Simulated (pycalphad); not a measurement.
## Freezing of Zn-Al alloys with rising Al

Computed with pycalphad from the COST 507 light-alloy database (1999), at 1 atm. The database dates from 1999; later assessments differ in places, in temperatures and in the compounds included. Amounts are mole fractions of atoms.

Scheil-Gulliver runs (no diffusion in the solid, steps of 2 K) beside full equilibrium.

```json
[
 {"alloy": "Zn-22.6Al (at.%)", "liquidus (K)": "706", "Scheil, half solid (K)": "at the invariant end", "Scheil, 80 % solid (K)": "at the invariant end", "Scheil, invariant end (K)": "654", "liquid left at that end": "0.64", "equilibrium solidus (K)": "654"},
 {"alloy": "Zn-33.9Al (at.%)", "liquidus (K)": "745", "Scheil, half solid (K)": "664", "Scheil, 80 % solid (K)": "at the invariant end", "Scheil, invariant end (K)": "654", "liquid left at that end": "0.46", "equilibrium solidus (K)": "658"},
 {"alloy": "Zn-45.2Al (at.%)", "liquidus (K)": "776", "Scheil, half solid (K)": "699", "Scheil, 80 % solid (K)": "at the invariant end", "Scheil, invariant end (K)": "654", "liquid left at that end": "0.34", "equilibrium solidus (K)": "690"}
]
```
